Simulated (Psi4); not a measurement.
Intermolecular potential of HBr ··· F2 (SMILES Br and FF), singlet. Monomers: optimised at B3LYP-D3(BJ) (def2-TZVP), held rigid. Orientation: lowest of the rigid-body minima from ten starts at GFN2-xTB. The monomers approach along the line of their centres of mass (distance R); nothing else relaxes.

Levels: PBE/def2-TZVP, counterpoise-corrected (Psi4); PBE-D3(BJ)/def2-TZVP, counterpoise-corrected (Psi4); M06-2X/def2-TZVP, counterpoise-corrected (Psi4); SAPT0/jun-cc-pVDZ, frozen core (Psi4).

Interaction energies in kJ/mol; the last columns give the difference from SAPT0:

```tsv
R / Å	PBE/def2-TZVP	PBE-D3(BJ)/def2-TZVP	M06-2X/def2-TZVP	SAPT0/jun-cc-pVDZ	PBE/def2-TZVP − SAPT0/jun-cc-pVDZ	PBE-D3(BJ)/def2-TZVP − SAPT0/jun-cc-pVDZ	M06-2X/def2-TZVP − SAPT0/jun-cc-pVDZ
3.44	6.76	5.02	5.37	7.94	-1.19	-2.92	-2.57
3.61	3.22	1.68	2.32	4.05	-0.83	-2.37	-1.73
3.82	1.12	-0.18	0.64	1.66	-0.54	-1.85	-1.03
4.03	0.27	-0.81	-0.05	0.60	-0.33	-1.41	-0.65
4.24	-0.03	-0.90	-0.34	0.15	-0.17	-1.05	-0.48
4.45	-0.08	-0.78	-0.43	-0.03	-0.05	-0.75	-0.40
4.70	-0.05	-0.57	-0.40	-0.09	0.04	-0.49	-0.31
5.05	0.04	-0.31	-0.23	-0.07	0.12	-0.24	-0.16
5.52	0.10	-0.10	-0.03	-0.04	0.14	-0.07	0.01
6.26	0.09	0.00	0.07	0.00	0.10	0.00	0.07
7.21	0.05	0.01	0.05	0.01	0.05	0.01	0.04
8.51	0.02	0.01	0.02	0.01	0.02	0.00	0.01
```

PBE/def2-TZVP is furthest from SAPT0/jun-cc-pVDZ at 3.44 (-1.19 kJ/mol, below); its mean absolute difference over the points is 0.30 kJ/mol.

PBE-D3(BJ)/def2-TZVP is furthest from SAPT0/jun-cc-pVDZ at 3.44 (-2.92 kJ/mol, below); its mean absolute difference over the points is 0.93 kJ/mol.

M06-2X/def2-TZVP is furthest from SAPT0/jun-cc-pVDZ at 3.44 (-2.57 kJ/mol, below); its mean absolute difference over the points is 0.62 kJ/mol.
